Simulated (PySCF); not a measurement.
Gas-phase reaction: SnF4 + 4 H ⇌ SnH2F2 + 2 HF

Method: PySCF energies (xtb for GFN2) plus ideal-gas RRHO corrections (1 bar). † marks an energy on the PBE0/def2-TZVP geometry and frequencies; other levels use their own. MP2 freezes the core. Open shells (unrestricted): H (multiplicity 2); the rest are closed-shell singlets. GFN2 has no spin-polarisation term. B3LYP is the form with VWN-RPA correlation. Sn: scalar-relativistic def2 core potential, no spin-orbit coupling. SnH2F2: computed as isolated molecules; such fragments, hydroxides, amides, oligomers or adducts are transient or little studied in the gas. MP2 isn't extrapolated to the basis-set limit; its ΔH°(298 K) is -717.1 kJ in def2-SVP and -775.6 kJ in def2-TZVPP. The harmonic model lacks anharmonicity and excited electronic states, which grow with temperature; levels with a mode under 35 cm⁻¹ are left out.

```csv
level,"ΔE electronic, kJ","ΔH°(298 K), kJ","ΔS°(298 K), J/K","ΔG°(1200 K), kJ"
B3LYP/def2-TZVP†,-880,-818,-144,-614
BLYP/def2-TZVP†,-858,-796,-144,-592
GFN2-xTB,-1034,-980,-168,-748
HF/def2-TZVP†,-672,-610,-144,-406
M06-2X/def2-TZVP†,-840,-778,-144,-574
MP2/def2-TZVPP†,-838,-776,-144,-572
PBE/def2-TZVP†,-832,-769,-144,-566
PBE0/def2-QZVP†,-856,-794,-144,-590
PBE0/def2-SVP†,-848,-786,-144,-582
LDA/def2-TZVP†,-928,-866,-144,-663
ωB97M-V/def2-TZVP†,-865,-803,-144,-599
```
ΔH° is lowest at GFN2-xTB and highest at HF/def2-TZVP†. No reference value is set beside these.
